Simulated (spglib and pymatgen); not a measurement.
Gd2WO6 structure problem

This cell was written in a non-standard basis with a shifted origin.

```
Gd2WO6
1.0
    1.28763    -8.19501   -11.98451
   -5.93628    -1.09725    -6.89337
    1.66581    -3.04215   -13.13039
Gd O W
8 24 4
Direct
  0.53430   0.59646   0.68358
  0.52090   0.11746   0.29148
  0.57670   0.66666   0.07098
  0.07670   0.88926   0.64118
  0.09010   0.17926   0.22228
  0.59010   0.37666   0.46308
  0.03430   0.95946   0.11338
  0.02090   0.43846   0.53228
  0.74180   0.84446   0.26098
  0.80670   0.44586   0.36838
  0.32820   0.20726   0.28758
  0.63330   0.84516   0.57848
  0.74560   0.42916   0.67478
  0.36540   0.90436   0.07978
  0.86920   0.07146   0.63358
  0.24560   0.12676   0.69958
  0.88230   0.28276   0.09368
  0.22870   0.86916   0.66088
  0.36920   0.48446   0.49358
  0.24180   0.71146   0.12098
  0.97770   0.65276   0.73408
  0.13330   0.71076   0.02048
  0.82820   0.34866   0.92158
  0.72870   0.68676   0.74728
  0.30670   0.11006   0.88378
  0.78280   0.07326   0.46698
  0.80430   0.12546   0.87078
  0.28280   0.48266   0.83298
  0.38230   0.27316   0.00728
  0.30430   0.43046   0.38618
  0.86540   0.65156   0.05498
  0.47770   0.90316   0.17608
  0.09560   0.38076   0.73858
  0.51540   0.87236   0.81878
  0.59560   0.17516   0.93578
  0.01540   0.68356   0.01598
```

Question: Determine the space group and list the independent atoms.

Answer: Orthorhombic, point group 222, Pearson symbol oP36; the primitive cell holds 36 atoms. Sites, in one of the equivalent choices of origin:

Space group P2₁2₁2₁ (No. 19); a = 5.292 Å, b = 9.163 Å, c = 10.024 Å, α = 90.00°, β = 90.00°, γ = 90.00°

```
atom  site  symmetry       x       y       z
----  ----  --------  ------  ------  ------
Gd      4a         1  0.0212  0.3964  0.0351
Gd      4a         1  0.0346  0.2809  0.6296
W       4a         1  0.0401  0.0042  0.1514
O       4a         1  0.2512  0.0898  0.5077
O       4a         1  0.2273  0.3877  0.4330
O       4a         1  0.3137  0.1365  0.1800
O       4a         1  0.3099  0.1388  0.7624
O       4a         1  0.1732  0.5480  0.2068
O       4a         1  0.9222  0.1538  0.0290
```

Structure: Materials Project mp-565757, relaxed with DFT. Analysis: spglib and pymatgen, 0.01 Å.
